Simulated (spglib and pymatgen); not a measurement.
```cif
data_Al24Si8Tb48
_chemical_formula_sum 'Tb48 Al24 Si8'
_space_group_name_H-M_alt 'I4/mcm'
_space_group_IT_number 140
_space_group_name_Hall '-I 4 2c'
_cell_length_a 11.62493
_cell_length_b 11.62493
_cell_length_c 15.33487
_cell_angle_alpha 90.000
_cell_angle_beta 90.000
_cell_angle_gamma 90.000
loop_
_atom_site_label
_atom_site_type_symbol
_atom_site_symmetry_multiplicity
_atom_site_Wyckoff_symbol
_atom_site_fract_x
_atom_site_fract_y
_atom_site_fract_z
_atom_site_occupancy
Tb1 Tb 32 m 0.19585 0.06408 0.13421 1
Tb2 Tb 8 h 0.16893 0.33107 0.00000 1
Tb3 Tb 8 g 0.00000 0.50000 0.14845 1
Al1 Al 8 h 0.38040 0.11960 0.00000 1
Al2 Al 16 l 0.17818 0.32182 0.20457 1
Si1 Si 4 c 0.00000 0.00000 0.00000 1
Si2 Si 4 a 0.00000 0.00000 0.25000 1
```

Do the factor-group analysis of the Γ-point phonons.

Point group 4/mmm, 40 atoms in the primitive cell, 120 modes. Γ = 8A1g + 7A2g + 6B1g + 8B2g + 14Eg + 5A1u + 10A2u + 8B1u + 4B2u + 18Eu. Acoustic: A2u + Eu. IR active: 9A2u + 17Eu. Raman active: 8A1g + 6B1g + 8B2g + 14Eg. Silent: 7A2g + 5A1u + 8B1u + 4B2u. (Labels as in phonopy's character tables, standard setting.)

State what symmetry allows for the dielectric, piezoelectric and elastic tensors.


| Item | Result |
|---|---|
| Point group | 4/mmm |
| Centre of inversion | yes |
| Chiral (Sohncke) group | no |
| Spontaneous polarisation | forbidden |
| Dielectric tensor | 2 independent; non-zero ε11, ε22, ε33 |
| Piezoelectric tensor | all zero |
| Elastic tensor | 6 independent; non-zero C11, C12, C13, C22, C23, C33, C44, C55, C66 |

(Cartesian frame: a along x, b in the xy plane; Voigt indices.)

Coordinates from mp-17652 of the Materials Project (computed, not measured). (spglib and pymatgen; tolerance 0.01 Å.)
